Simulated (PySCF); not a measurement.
Gas-phase reaction: Si2O(OH)6 + O ⇌ 2 SiO(OH)2 + 2 OH

Energies from PySCF, thermal terms from the rigid-rotor harmonic-oscillator model, ideal gas at 1 bar. † marks an energy on the PBE0/def2-TZVP geometry and frequencies; other levels use their own. MP2 and CCSD(T) freeze the core. 6-31G* has spherical d functions here. Open shells (unrestricted): O (multiplicity 3, electronic degeneracy 9), OH (multiplicity 2, electronic degeneracy 4); the rest are closed-shell singlets. Spin-orbit splitting is ignored; it lowers the true energy and changes the entropy of O, OH. B3LYP is the form with VWN-RPA correlation. No R ln 2 is added for the mirror-image form of Si2O(OH)6. Si2O(OH)6, SiO(OH)2: computed as isolated molecules; such fragments, hydroxides, amides, oligomers or adducts are transient or little studied in the gas. MP2 isn't extrapolated to the basis-set limit; its ΔH°(298 K) is 695.6 kJ in def2-SVP and 681.4 kJ in def2-TZVPP. CCSD(T) isn't extrapolated to the basis-set limit. The harmonic model lacks anharmonicity and excited electronic states, which grow with temperature; levels with a mode under 35 cm⁻¹ are left out. Internal rotation in Si2O(OH)6, SiO(OH)2 is treated as a harmonic vibration of one conformer, which makes the entropy rough.

| level | ΔE electronic, kJ | ΔH°(298 K), kJ | ΔS°(298 K), J/K | ΔG°(1400 K), kJ |
|---|---|---|---|---|
| B3LYP/6-31G* | 671 | 646 | 351 | 179 |
| B3LYP/def2-TZVP† | 636 | 613 | 338 | 165 |
| BLYP/def2-TZVP† | 569 | 545 | 338 | 98 |
| CCSD(T)/def2-SVP† | 710 | 687 | 338 | 240 |
| HF/6-31G* | 754 | 731 | 337 | 285 |
| HF/def2-TZVP† | 741 | 718 | 338 | 271 |
| M06-2X/def2-TZVP† | 736 | 713 | 338 | 266 |
| MP2/def2-TZVPP† | 705 | 681 | 338 | 234 |
| ωB97M-V/def2-TZVP† | 701 | 678 | 338 | 231 |
| ωB97X-V/def2-TZVP† | 702 | 678 | 338 | 231 |
ΔH° is lowest at BLYP/def2-TZVP† and highest at HF/6-31G*. No reference value is set beside these.
